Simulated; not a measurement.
# Stack of Mo2CS2 MXene under VGe2N4, upper layer turned by 180° in a perpendicular field, part 2 of 3

What dipole does a perpendicular field induce in the stack of Mo2CS2 MXene under VGe2N4, upper layer turned by 180°? A positive field points along +c.

Plane-wave DFT, PBE-D3(BJ), built-in PAW.

So far. Step 2 (Relaxing the slab): The lattice constant a goes from 3.022 to 3.021 Å.

## Step 3: Atoms held, field 0

A sawtooth potential applies the field, turning back in the middle of the vacuum. With the dipole correction the typed value is the field outside the slab. The induced dipole is small, so the SCF threshold is tight.

The cell differs from the one that the last finished run ended in (c 62.959 → 34.110 Å).

Input file input.yaml:

```yaml
crystal:
  lattice:
    - [3.0213070277, 0.0, 0.0]
    - [-1.5106535138, 2.6165286386, 0.0]
    - [0.0, 0.0, 34.1104306737]
  atoms:
    - { symbol: S, position: [0.3333333333, 0.6666666667, 0.2638489114] }
    - { symbol: Mo, position: [0.6666666667, 0.3333333333, 0.3128173459] }
    - { symbol: C, position: [0.0, 0.0, 0.3501338484] }
    - { symbol: Mo, position: [0.3333333333, 0.6666666667, 0.3874871261] }
    - { symbol: S, position: [0.6666666667, 0.3333333333, 0.4362680273] }
    - { symbol: "N", position: [0.3333333333, 0.6666666667, 0.5228538718] }
    - { symbol: Ge, position: [0.0, 0.0, 0.5416140245] }
    - { symbol: "N", position: [0.0, 0.0, 0.5964540764], spin: -0.05 }
    - { symbol: V, position: [0.3333333333, 0.6666666667, 0.6295696722], spin: 0.77 }
    - { symbol: "N", position: [0.0, 0.0, 0.6625806529], spin: -0.05 }
    - { symbol: Ge, position: [0.0, 0.0, 0.7176771058] }
    - { symbol: "N", position: [0.3333333333, 0.6666666667, 0.7361510886] }
magnetization:
  spin_polarized: true
kpoints:
  mp_grid: { grid: [18, 18, 1] }
  band_path:
    path: [[0, 0, 0], [0.5, 0, 0], [0.33333333, 0.33333333, 0], [0, 0, 0]]
    npoints: 16
hamiltonian:
  xc: pbe
  dispersion: d3bj
scf:
  occupations: { method: fermi_dirac, width: 0.02585 }
  convergence: { dr2_threshold: 1.0e-10 }
efield:
  axis: 3
  dipole_correction: true
  ramp_position: 0.97
  ramp_width: 0.06
  amplitude: 0
output:
  dos: { projected: true, e_range: [-6, 5] }
  bader: true
  write_potential: true
  write_density: true
  volumetric_format: npy
  elf: true
```

Started as:

```
$ dft run input.yaml --threads 4 --pin off --max-ram 12288MiB --backend cpu --events-out ev --progress --plain --runs-dir out
```

Numbers of over 12 decimals in the logs are rounded to 6 here.

The program printed:

```text
[...]
Crystal: 12 atoms, lattice volume = 269.654 Å³
Basis set: ecut = 420 eV, 5189 PW (Γ)
Bands: 65, of which v1, the nominal top of the filled ones, is band 53 counted from 1 (52 counted from 0)
Symmetry: 6 space group operations
k-points: 37 of 324 (time reversal used)
[...]
Starting moments: Σ|m| = 0.87 μB on 3 of 12 sites
[...]
SCF iter   1: F=—  HF=-25011.570352 eV  |F-HF|=—  |Δ(HF+E_count)|=         —  Δρ=5.72e-2 (↑5.72e-2 ↓5.44e-2)  dr2=5.19e1  dr2_m=2.64e-1  M=0.108 μB ∫|m|=0.172 μB  β_m=0.36  ethr=3.10e-3  p=0.000 e·Å  D=9.98e-6 V/Å  ΔV_dip=-0.00 eV  dr2_dipole=6.23e0  V_vac-E_F(+/−)=6.09/6.09 eV  ⟨swp⟩=8.5  Hψ=21728  notcnv=0  defer=1
[...]
efield: sawtooth ramp at fractional position 0.9700 (set: `efield.ramp_position`, or a place that a band, a saddle search or an elastic batch's reference lends), width 0.0600; the density the first Hamiltonian is built on has a dipole p = 0.000 e·Å; the dipole correction subtracts the counter field D = 9.98e-6 V/Å, which shifts the + side's vacuum level by -0.00 eV against the − side's; the planar-averaged density in the ramp window peaks in size at 2.2e-5 e/Å³
[...]
SCF iter   2: F=—  HF=-25009.783859 eV  |F-HF|=—  |Δ(HF+E_count)|=    1.79e0  Δρ=2.94e-2 (↑2.94e-2 ↓2.76e-2)  dr2=1.72e1  dr2_m=8.96e-2  M=0.154 μB ∫|m|=0.215 μB  β_m=0.43  ethr=3.10e-3  p=-0.011 e·Å  D=-7.39e-3 V/Å  ΔV_dip=0.25 eV  dr2_dipole=3.26e0  V_vac-E_F(+/−)=5.85/5.60 eV  ⟨swp⟩=3.8  Hψ=11828  notcnv=0  defer=325
density mixer auto → msr1: a metal under ldos (density of states about μ 0.78 of a free-electron gas's, 24 screened modes)
SCF iter   3: F=—  HF=-25011.864444 eV  |F-HF|=—  |Δ(HF+E_count)|=    2.08e0  Δρ=1.16e-2 (↑9.69e-3 ↓1.16e-2)  dr2=4.88e-1  dr2_m=1.40e-1  M=0.707 μB ∫|m|=0.800 μB  β_m=0.44  ethr=3.10e-3  p=-0.000 e·Å  D=-1.55e-4 V/Å  ΔV_dip=0.01 eV  dr2_dipole=8.03e-2  V_vac-E_F(+/−)=5.26/5.25 eV  ⟨swp⟩=3.2  Hψ=9945  notcnv=0  defer=261
[...]
SCF iter  19: F=-25012.071533 eV  HF=-25012.071533 eV  |F-HF|=1.27e-10  |Δ(HF+E_count)|=  4.37e-11  Δρ=2.90e-8 (↑1.96e-8 ↓2.90e-8)  dr2=2.98e-11  dr2_m=7.35e-13  M=0.985 μB ∫|m|=1.226 μB  ethr=1.00e-12  p=-0.026 e·Å  D=-1.75e-2 V/Å  ΔV_dip=0.60 eV  dr2_dipole=1.10e-11  V_vac-E_F(+/−)=5.66/5.06 eV  ⟨swp⟩=12.7  Hψ=17943  notcnv=0
SCF 1 converged in 19 iterations: F = -25012.071533 eV  dr2 = 2.98e-11
[...]
NSCF: frozen V_eff on 49 k-points
efield: sawtooth ramp at fractional position 0.9700 (kept from the solve that this one continues, or follows in the run), width 0.0600; the density the first Hamiltonian is built on has a dipole p = -0.026 e·Å; the dipole correction subtracts the counter field D = -1.75e-2 V/Å, which shifts the + side's vacuum level by +0.60 eV against the − side's; the planar-averaged density in the ramp window peaks in size at 2.1e-5 e/Å³
SCF converged after 19 iterations
Magnetization: 0.9854 μB (52.9927 up, 52.0073 down)
Absolute magnetization: 1.2257 μB (∫|ρ↑−ρ↓|, with the PAW one-centre terms)
[...]
Per-site moments (μB) at R_I (Å): [(1.7973420017277037e-5, 0.996235), (0.000441967, 0.890751), (0.000103292, 0.890751), (0.000195134, 0.891056), (0.000152712, 0.994412), (0.00331366, 0.766436), (0.00298166, 0.766436), (-0.052091, 0.771630), (0.781871, 0.856440), (-0.051352, 0.775238), (0.00314142, 0.765058), (0.00391507, 0.765058)]
Free energy (F): -25012.071533 eV
[...]
Internal energy: -25012.063513 eV  (E = F + TS)
E sigma→0 (E₀):  -25012.067523 eV
Entropy (-TS):   -0.008020 eV (-0.668 meV/atom)
Fermi energy:    4.737807 eV
Dipole field:    D = -0.017491 V/Å  (p = -0.026065 e·Å, saw-weighted, corrected)
Work function:   Φ+ = 5.6566 eV   Φ− = 5.0599 eV
Levels:          The Fermi level and band energies are counted from a zero that moves with the ramp; work functions are not
[...]
--- Band table (eV; the first three rows and the last of 74) ---
  k-point 0 ↑: bands = [... 49 lower, 3.4668, 3.4685, 4.5373, 4.7440, 4.7440, 5.0504, 5.0504, 5.9650, ... 8 higher]
  k-point 1 ↑: bands = [... 49 lower, 3.2941, 3.5287, 4.5566, 4.6771, 4.7122, 5.0761, 5.2346, 6.1115, ... 8 higher]
  k-point 2 ↑: bands = [... 49 lower, 2.9919, 3.5465, 4.4156, 4.5135, 4.5913, 5.1819, 5.6538, 6.3213, ... 8 higher]
  k-point 36 ↓: bands = [... 49 lower, 3.0360, 4.4864, 4.8995, 5.4699, 5.4700, 5.7747, 6.0328, 6.0424, ... 8 higher]
--- Bader charges: 12 sites ---
  site symbol  charge [e]  shift [e]    m [muB]
     0      S     -0.5963     0.0009     0.0001
     1     Mo      1.3237     0.0012     0.0006
     2      C     -1.4545     0.0007     0.0002
     3     Mo      1.3251     0.0012     0.0003
     4      S     -0.5802     0.0009     0.0003
     5      N     -1.4782     0.0151     0.0055
     6     Ge      1.9716     0.0201     0.0069
     7      N     -1.3983     0.0049    -0.0045
     8      V      1.7791     0.0003     0.9655
     9      N     -1.3946     0.0047    -0.0032
    10     Ge      1.9777     0.0203     0.0074
    11      N     -1.4751     0.0154     0.0065
  estimated error of the sums over rays = 5.0e-4 e
```

Wall time 84 s (4 threads of Intel Xeon Platinum 8488C (Sapphire Rapids), shared host); peak memory 1.8 GiB; 5.5 min of CPU time.

This step gave:

```
energy at zero smearing        : -25012.0675 eV
total moment                   : 0.9854 μB
work function, upper face      : 5.657 eV
work function, lower face      : 5.060 eV
dipole along the normal        : -0.02607 e·Å
step between the vacuum levels : 0.5967 eV
```

Running mean over a fixed 2.7 Å (it still follows the layers) of the planar mean; the ramp of the sawtooth is left out. The electron's electrostatic potential energy less the Fermi level by z:

```csv
z (Å),electron's electrostatic potential energy less the Fermi level (eV)
4,5.06
5,5.06
6,5.02
7,4.19
8,-0.638
9,-6.02
10,-12.7
11,-13.2
12,-14.3
13,-13.1
14,-12.5
15,-5.11
16,-0.648
17,-2.69
18,-7.48
19,-8.41
20,-6.28
21,-8.00
22,-7.81
23,-6.22
24,-8.34
25,-7.18
26,-1.44
27,5.01
28,5.63
29,5.66
30,5.66
```

The density of states has structure finer than the step of the table below, so its rows give means over 0.25 eV, whole bins alone (the curve runs from -6 to 1.99 eV). Peaks (eV: height): total -5.170: 13.5, -4.700: 15.7, -2.800: 12.3, -2.580: 12.1, 0.090: 13.2, 1.330: 12.0, 1.770: 14.0; up -5.170: 6.82, -4.700: 8.07, -2.830: 7.14, -2.580: 7.63, -1.040: 9.28, 1.580: 6.45, 1.770: 10.1; down -5.170: 6.64, -4.680: 8.16, -2.800: 6.69, -2.750: 6.78, -2.610: 6.63, -2.330: 7.05, 0.090: 11.9.

The density of states by energy, zero at the Fermi level; means over each step; values in states/eV a cell:

```csv
energy (eV),total,up,down
-5.75,7.37,3.62,3.75
-5.50,7.86,3.83,4.03
-5.25,8.79,4.54,4.25
-5.00,8.46,4.33,4.13
-4.75,12.6,6.10,6.55
-4.50,7.25,3.57,3.68
-4.25,5.20,2.63,2.57
-4.00,5.84,2.97,2.86
-3.75,6.10,3.15,2.95
-3.50,5.78,2.82,2.97
-3.25,8.08,4.33,3.75
-3.00,10.0,4.90,5.14
-2.75,9.30,4.63,4.67
-2.50,9.36,4.82,4.54
-2.25,6.89,3.11,3.78
-2.00,4.58,2.21,2.37
-1.75,3.97,1.93,2.04
-1.50,2.99,1.49,1.50
-1.25,3.69,1.88,1.82
-1.00,4.05,3.50,0.549
-0.75,2.66,1.72,0.936
-0.50,3.06,1.69,1.37
-0.25,3.26,1.78,1.48
0.00,4.42,1.24,3.18
0.25,4.15,1.59,2.56
0.50,3.55,1.77,1.78
0.75,3.47,1.94,1.53
1.00,3.64,2.29,1.35
1.25,6.21,3.64,2.58
1.50,7.65,4.98,2.68
1.75,8.83,5.07,3.77
```

Projected DOS per atom over height of the atomic layer and energy from the Fermi level. Layers: S Mo C Mo S N Ge N V N Ge N from below.

Ten even steps from '0' (0.01 states/eV) to '9' (2.15 states/eV), each cell a mean:
```
291920019100
382830017100
140410004000
131310004000
141410003000
030300007000
141410001000
120210003000
110110006000
221120000000
120212020203
110113032405
330335064704
630353064604
520253043402
310232022302
220222022202
331332011102
354535143525
257523132312
445442011211
233322121212
```
Columns: height of the atomic layer (Å) from 9 to 25.1 (not evenly spaced); rows upwards: energy from the Fermi level (eV) from -5.96 to 1.96.

Projected DOS per atom, spin up over height of the atomic layer and energy from the Fermi level. Layers: S Mo C Mo S N Ge N V N Ge N from below.

Ten even steps from '0' (0.00 states/eV) to '9' (1.46 states/eV), each cell a mean:
```
170710016100
261620019100
130310005000
020200004000
131310001000
020200001000
030300001000
010200004000
000110009000
211120000000
010111010102
100012021203
220223043503
420232043403
310242033302
210121022201
210122022102
221221001002
243423122313
245412131212
334331010101
222221121211
```
Columns: height of the atomic layer (Å) from 9 to 25.1 (not evenly spaced); rows upwards: energy from the Fermi level (eV) from -5.96 to 1.96.

Projected DOS per atom, spin down over height of the atomic layer and energy from the Fermi level. Layers: S Mo C Mo S N Ge N V N Ge N from below.

Values in states/eV, 22 rows by 12 columns, each cell a mean:
```
0.25 1.08 0.14 1.06 0.24 0.01 0.02 0.05 1.09 0.05 0.01 0.00
0.35 0.92 0.23 0.94 0.37 0.01 0.01 0.01 0.17 0.00 0.00 0.00
0.15 0.46 0.11 0.44 0.14 0.01 0.01 0.00 0.10 0.00 0.01 0.01
0.14 0.40 0.14 0.39 0.12 0.01 0.01 0.02 0.28 0.02 0.01 0.01
0.16 0.45 0.14 0.45 0.15 0.01 0.01 0.02 0.56 0.03 0.01 0.01
0.09 0.44 0.09 0.43 0.09 0.02 0.01 0.05 1.41 0.06 0.01 0.02
0.12 0.51 0.13 0.52 0.12 0.00 0.00 0.00 0.01 0.00 0.00 0.00
0.14 0.29 0.07 0.31 0.13 0.01 0.00 0.00 0.00 0.00 0.00 0.00
0.14 0.15 0.09 0.14 0.16 0.05 0.00 0.05 0.00 0.04 0.00 0.04
0.31 0.25 0.18 0.22 0.32 0.10 0.00 0.10 0.02 0.10 0.00 0.09
0.14 0.25 0.04 0.26 0.16 0.25 0.01 0.23 0.10 0.31 0.01 0.45
0.18 0.14 0.03 0.14 0.19 0.44 0.02 0.50 0.29 0.49 0.02 0.55
0.40 0.33 0.04 0.33 0.39 0.55 0.04 0.78 0.41 0.83 0.04 0.43
0.66 0.34 0.08 0.34 0.55 0.44 0.07 0.80 0.46 0.73 0.08 0.48
0.56 0.28 0.10 0.30 0.59 0.33 0.05 0.44 0.28 0.42 0.06 0.29
0.41 0.22 0.07 0.22 0.41 0.26 0.06 0.33 0.28 0.33 0.07 0.27
0.31 0.23 0.06 0.24 0.31 0.29 0.09 0.30 0.25 0.28 0.10 0.30
0.40 0.41 0.21 0.40 0.37 0.27 0.08 0.17 0.13 0.15 0.10 0.31
0.35 0.63 0.47 0.64 0.38 0.60 0.22 0.54 0.36 0.59 0.22 0.58
0.31 0.61 0.77 0.59 0.27 0.35 0.16 0.38 0.19 0.36 0.16 0.31
0.49 0.50 0.60 0.49 0.51 0.23 0.12 0.22 0.11 0.25 0.13 0.22
0.30 0.36 0.42 0.35 0.29 0.27 0.17 0.29 0.12 0.28 0.17 0.25
```
Columns: height of the atomic layer (Å) from 9 to 25.1 (not evenly spaced); rows upwards: energy from the Fermi level (eV) from -5.96 to 1.96.

Deep bands are left out, so band numbers here count from the lowest band kept and differ from the log's. The electronic bands at the labelled points (eV, zero at the Fermi level; # counts the bands kept):

```csv
point,up #22,up #23,up #24,up #25,down #22,down #23,down #24,down #25
Γ,-0.20,0.01,0.01,0.31,-1.27,0.01,0.01,0.31
halfway,-0.79,-0.54,-0.10,0.67,-1.60,-0.54,-0.10,0.42
M,-1.01,-0.49,0.86,0.99,-1.27,-0.49,0.10,1.52
halfway,-0.92,0.40,0.41,0.97,-1.20,0.08,0.40,0.97
K,-0.25,-0.02,0.73,0.73,-0.25,0.16,0.73,0.73
halfway,-1.07,-0.94,0.22,1.22,-1.15,-1.07,0.21,0.27
Γ,-0.20,0.01,0.01,0.31,-1.27,0.01,0.01,0.31
```

Site moment by atom:

```csv
atom,site moment (μB)
S1,0.000
Mo2,0.000
C3,0.000
Mo4,0.000
S5,0.000
N6,0.003
Ge7,0.003
N8,-0.052
V9,0.782
N10,-0.051
Ge11,0.003
N12,0.004
```

Spin density in the ca plane at fractional y = 0.667, with atoms of S and Mo and N and V within 0.2 Å of it.

Ten even steps from '0' (-0.09 × 1e-1 e/Å³) to '9' (9.67 × 1e-1 e/Å³), each cell a mean:
```
00000000000000000000000000000000000000000000
00000000000000000000000000000000000000000000
00000000000000000000000000000000000000000000
00000000000000000000000000000013100000000000
00000000000000000000000000000259631000000000
00000000000000000000000000000369731000000000
00000000000000000000000000000013100000000000
00000000000000000000000000000001000000000000
```
Columns run along c (16.0 Å, from fractional 0.30 to 0.77 of the cell), rows up along a (3.0 Å). Atoms in or near the plane, at fractional coordinates: Mo at (0.39, 0.33), N at (0.52, 0.33), V at (0.63, 0.33), N at (0.74, 0.33).

Electrostatic potential energy in the ca plane at fractional y = 0.667, with atoms of S and Mo and N and V within 0.2 Å of it. With pseudopotentials it is smooth inside the atoms' cores, unlike the true potential.

Ten even steps from '0' (-53 eV) to '9' (10 eV), each cell a mean:
```
99999999999999999987557888888888789999998767
99999999999999999987557888888887789999998767
99999999999999988887778888766788889999998878
99999999999999743578888987311478999999975688
99999999999998434368999985000168999999830169
99999999999998434368999985000168999999820169
99999999999999633478889986200378999999974588
99999999999999877888778888755788889999998878
```
Columns run along c (16.0 Å, from fractional 0.10 to 0.57 of the cell; values clipped at the 3rd and 97th percentile), rows up along a (3.0 Å). Atoms in or near the plane, at fractional coordinates: S at (0.26, 0.33), Mo at (0.39, 0.33), N at (0.52, 0.33).

ELF in the ca plane at fractional y = 0.667, with atoms of S and Mo and N and V within 0.2 Å of it. It is the smooth field of the valence electrons, not physical close to the nuclei.

Ten even steps from '0' (0.02) to '9' (0.93), each cell a mean:
```
12332233246642236788740002222224676313676422
12332233246642236788740001222224676313776422
67775222245422224677520035654212453111454212
98787421222247752443200388886310121464121013
96147632111376673110000698367400014777410014
96037632111375573110001698257410014777410014
98777421222257752332100488787310112575211013
78875212245323323676520146664212453111354212
```
Columns run along c (16.0 Å, from fractional 0.25 to 0.71 of the cell), rows up along a (3.0 Å). Atoms in or near the plane, at fractional coordinates: S at (0.26, 0.33), Mo at (0.39, 0.33), N at (0.52, 0.33), V at (0.63, 0.33).

The work function of the upper face is 5.66 eV.

## Step 4: Single point, field 0.03 V/Å

input.yaml: that of step 3 with these lines changed.

```diff
@@ -36,6 +36,4 @@
   ramp_width: 0.06
-  amplitude: 0
+  amplitude: 0.03
 output:
-  dos: { projected: true, e_range: [-6, 5] }
-  bader: true
   write_potential: true
@@ -43,2 +41 @@
   volumetric_format: npy
-  elf: true
```

The program printed:

```text
[...]
Crystal: 12 atoms, lattice volume = 269.654 Å³
Basis set: ecut = 420 eV, 5189 PW (Γ)
Bands: 65, of which v1, the nominal top of the filled ones, is band 53 counted from 1 (52 counted from 0)
Symmetry: 6 space group operations
k-points: 37 of 324 (time reversal used)
[...]
Starting moments: Σ|m| = 0.87 μB on 3 of 12 sites
[...]
k-point 0 ↑: bands = [... 49 lower, 3.4615, 3.4678, 4.5341, 4.7387, 4.7387, 5.0446, 5.0446, 5.9596, ... 8 higher]
  k-point 1 ↑: bands = [... 49 lower, 3.2888, 3.5277, 4.5532, 4.6717, 4.7068, 5.0704, 5.2289, 6.1061, ... 8 higher]
  k-point 2 ↑: bands = [... 49 lower, 2.9866, 3.5453, 4.4102, 4.5096, 4.5859, 5.1763, 5.6482, 6.3156, ... 8 higher]
  k-point 36 ↓: bands = [... 49 lower, 3.0370, 4.4807, 4.8959, 5.4640, 5.4648, 5.7687, 6.0273, 6.0371, ... 8 higher]
[key lines of the parts left out:]
SCF converged after 19 iterations
Magnetization: 0.9866 μB (52.9933 up, 52.0067 down)
Free energy (F): -25012.071097 eV
Fermi energy:    4.732822 eV
Dipole field:    D = -0.001994 V/Å  (p = -0.002972 e·Å, saw-weighted, corrected)
```

Run time: 64 s. Hardware: 4 threads; peak memory 1.8 GiB.

The dipole is -0.00297 e·Å, 0.0231 e·Å from its value without field.

## Step 5: Atoms held, field -0.03 V/Å

input.yaml: that of step 4 with these lines changed.

```diff
@@ -36,3 +36,3 @@
   ramp_width: 0.06
-  amplitude: 0.03
+  amplitude: -0.03
 output:
```

The program printed:

```text
[...]
Crystal: 12 atoms, lattice volume = 269.654 Å³
Basis set: ecut = 420 eV, 5189 PW (Γ)
Bands: 65, of which v1, the nominal top of the filled ones, is band 53 counted from 1 (52 counted from 0)
Symmetry: 6 space group operations
k-points: 37 of 324 (time reversal used)
[...]
Starting moments: Σ|m| = 0.87 μB on 3 of 12 sites
[...]
k-point 0 ↑: bands = [... 49 lower, 3.4720, 3.4720, 4.5405, 4.7492, 4.7492, 5.0561, 5.0561, 5.9703, ... 8 higher]
  k-point 1 ↑: bands = [... 49 lower, 3.2994, 3.5297, 4.5600, 4.6824, 4.7176, 5.0817, 5.2401, 6.1167, ... 8 higher]
  k-point 2 ↑: bands = [... 49 lower, 2.9972, 3.5476, 4.4209, 4.5175, 4.5967, 5.1874, 5.6593, 6.3268, ... 8 higher]
  k-point 36 ↓: bands = [... 49 lower, 3.0351, 4.4921, 4.9031, 5.4750, 5.4759, 5.7806, 6.0383, 6.0476, ... 8 higher]
[key lines of the parts left out:]
SCF converged after 19 iterations
Magnetization: 0.9841 μB (52.9921 up, 52.0079 down)
Free energy (F): -25012.072661 eV
Fermi energy:    4.742702 eV
Dipole field:    D = -0.032993 V/Å  (p = -0.049167 e·Å, saw-weighted, corrected)
```

Run time: 64 s. Hardware: 4 threads; peak memory 1.8 GiB.

The dipole is -0.0492 e·Å, -0.0231 e·Å from its value without field.

## Step 6: Atoms held, field 0.15 V/Å

input.yaml: that of step 5 with these lines changed.

```diff
@@ -34,5 +34,5 @@
   dipole_correction: true
-  ramp_position: 0.97
-  ramp_width: 0.06
-  amplitude: -0.03
+  ramp_position: 0.9534
+  ramp_width: 0.0833
+  amplitude: 0.15
 output:
```

The program printed:

```text
[...]
Crystal: 12 atoms, lattice volume = 269.654 Å³
Basis set: ecut = 420 eV, 5189 PW (Γ)
Bands: 65, of which v1, the nominal top of the filled ones, is band 53 counted from 1 (52 counted from 0)
Symmetry: 6 space group operations
k-points: 37 of 324 (time reversal used)
[...]
Starting moments: Σ|m| = 0.87 μB on 3 of 12 sites
[...]
k-point 0 ↑: bands = [... 49 lower, 3.4546, 3.4801, 4.5370, 4.7316, 4.7316, 5.0358, 5.0358, 5.9524, ... 8 higher]
  k-point 1 ↑: bands = [... 49 lower, 3.2818, 3.5390, 4.5552, 4.6642, 4.6994, 5.0620, 5.2205, 6.0989, ... 8 higher]
  k-point 2 ↑: bands = [... 49 lower, 2.9794, 3.5560, 4.4029, 4.5093, 4.5783, 5.1682, 5.6401, 6.3073, ... 8 higher]
  k-point 36 ↓: bands = [... 49 lower, 3.0571, 4.4718, 4.8968, 5.4542, 5.4584, 5.7588, 6.0194, 6.0301, ... 8 higher]
[key lines of the parts left out:]
SCF converged after 17 iterations
Magnetization: 0.9913 μB (52.9956 up, 52.0044 down)
Free energy (F): -25012.076281 eV
Fermi energy:    4.727082 eV
Dipole field:    D = 0.059969 V/Å  (p = 0.089366 e·Å, saw-weighted, corrected)
```

Elapsed: 61 s, on 4 threads; peak memory 1.7 GiB; 4 min of CPU time.

The dipole is 0.0894 e·Å, 0.115 e·Å from its value without field.

## Step 7: Atoms held, field 0.25 V/Å

input.yaml: that of step 6 with these lines changed.

```diff
@@ -36,3 +36,3 @@
   ramp_width: 0.0833
-  amplitude: 0.15
+  amplitude: 0.25
 output:
```

The program printed:

```text
[...]
Crystal: 12 atoms, lattice volume = 269.654 Å³
Basis set: ecut = 420 eV, 5189 PW (Γ)
Bands: 65, of which v1, the nominal top of the filled ones, is band 53 counted from 1 (52 counted from 0)
Symmetry: 6 space group operations
k-points: 37 of 324 (time reversal used)
[...]
Starting moments: Σ|m| = 0.87 μB on 3 of 12 sites
[...]
k-point 0 ↑: bands = [... 49 lower, 3.4428, 3.4860, 4.5355, 4.7198, 4.7198, 5.0224, 5.0224, 5.9403, ... 8 higher]
  k-point 1 ↑: bands = [... 49 lower, 3.2699, 3.5441, 4.5529, 4.6521, 4.6873, 5.0490, 5.2075, 6.0870, ... 8 higher]
  k-point 2 ↑: bands = [... 49 lower, 2.9674, 3.5606, 4.3908, 4.5052, 4.5660, 5.1554, 5.6274, 6.2944, ... 8 higher]
  k-point 36 ↓: bands = [... 49 lower, 3.0708, 4.4585, 4.8934, 5.4400, 5.4471, 5.7447, 6.0068, 6.0184, ... 8 higher]
[key lines of the parts left out:]
SCF converged after 18 iterations
Magnetization: 0.9947 μB (52.9974 up, 52.0026 down)
Free energy (F): -25012.089063 eV
Fermi energy:    4.716319 eV
Dipole field:    D = 0.111574 V/Å  (p = 0.166267 e·Å, saw-weighted, corrected)
```

Wall time 64 s (4 threads); peak memory 1.7 GiB.

The dipole is 0.166 e·Å, 0.192 e·Å from its value without field.

(Continued in part 3 of 3.)

[Logs are printed without paths, hosts, clocks, repeated set-up lines and the standing remarks that a program may print on its own settings, such as how far it seeks lower states.]

[Hosts, paths, dates, database ids (printed as entryN), source tags and the programs' standing remarks are cut or masked in the printed files.]

[Maps of the electrostatic potential energy from the program leave out the sawtooth potential of an applied field or a dipole correction, so their vacuum need not be flat; planar profiles and work functions include it.]

[The density of states shown here was stored with 400 of the rows of the run's finer table, so its peaks can read low, often by over a quarter, or be missed, and its means over a window can be off by a tenth or more.]
